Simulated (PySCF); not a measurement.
Gas-phase reaction: B2H6 + B ⇌ 3 BH2

Method: PySCF energies (xtb for GFN2) plus ideal-gas RRHO corrections (1 bar). † marks an energy on the PBE0/def2-TZVP geometry and frequencies; other levels use their own. MP2 and CCSD(T) freeze the core. Open shells (unrestricted): B (multiplicity 2), BH2 (multiplicity 2); the rest are closed-shell singlets. GFN2 has no spin-polarisation term. Spin-orbit splitting is ignored; it lowers the true energy and changes the entropy of B. MP2 isn't extrapolated to the basis-set limit. CCSD(T) isn't extrapolated to the basis-set limit.

PBE0/def2-TZVP gives ΔH°(298 K) = 341 kJ.

Question: What do MP2/def2-TZVPP†, CCSD(T)/def2-TZVPP†, GFN2-xTB give?

Answer: MP2/def2-TZVPP†: 341 kJ; CCSD(T)/def2-TZVPP†: 359 kJ; GFN2-xTB: 149 kJ. For scale, ΔH°(298 K) is 341 kJ at this level, 367 kJ at ωB97M-V/def2-TZVP†, and runs from 149 to 435 kJ over the 20 levels computed († marks an energy on the PBE0/def2-TZVP geometry).
